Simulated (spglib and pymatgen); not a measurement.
Total pair distribution g(r) of the ideal crystal, all pairs weighted alike, broadened by a Gaussian of σ = 0.08 Å:

```
r (Å) | g(r)
      2.1 |  0.00
      2.2 |  0.05
      2.3 | ##### 0.76
      2.4 | ###################### 3.13
      2.5 | ###################### 3.13
      2.6 | ##### 0.73
      2.7 | # 0.14
      2.8 | ####### 1.07
      2.9 | ###################### 3.22
      3.0 | ############################## 4.36
      3.1 | ################## 2.64
      3.2 | ### 0.47
      3.3 |  0.02
      3.4 |  0.00
      3.5 |  0.00
      3.6 |  0.00
      3.7 |  0.00
      3.8 |  0.02
      3.9 | ## 0.32
      4.0 | ######## 1.13
      4.1 | ########## 1.38
      4.2 | ####### 1.06
      4.3 | ### 0.48
      4.4 | ######## 1.10
      4.5 | ############ 1.68
      4.6 | ########### 1.56
      4.7 | ########### 1.65
      4.8 | ######## 1.18
      4.9 | ########### 1.67
      5.0 | ########## 1.45
      5.1 | ######## 1.14
      5.2 | ####### 1.08
      5.3 | ##### 0.78
      5.4 | ### 0.50
      5.5 | #### 0.62
      5.6 | #### 0.60
      5.7 | ######### 1.32
      5.8 | ########## 1.44
      5.9 | ###### 0.82
      6.0 | ## 0.35
```

**Question.** Pick the candidate that matches the pair distribution.
A. Si5Rh4, P2₁/m (No. 11), a = 5.9420 Å, b = 3.5298 Å, c = 12.3426 Å, α = γ = 90.00°, β = 100.12°
B. Ge3Pt2, Pnma (No. 62), a = 16.3836 Å, b = 3.4687 Å, c = 6.2048 Å, α = β = γ = 90.00°
C. GeRh, P2₁3 (No. 198), a = b = c = 4.9084 Å, α = β = γ = 90.00°
D. Ge3N4, P31c (No. 159), a = b = 8.2234 Å, c = 5.9460 Å, α = β = 90.00°, γ = 120.00°

**Answer.** C, GeRh, P2₁3 (No. 198), a = b = c = 4.9084 Å, α = β = γ = 90.00°

Other candidates: Ge3N4, DFT-relaxed, Materials Project mp-672289; Si5Rh4, DFT-relaxed, Materials Project mp-568792; Ge3Pt2, DFT-relaxed, Materials Project mp-542587.

Coordinates from mp-20866 of the Materials Project (computed, not measured). Analysis: spglib and pymatgen, 0.01 Å.
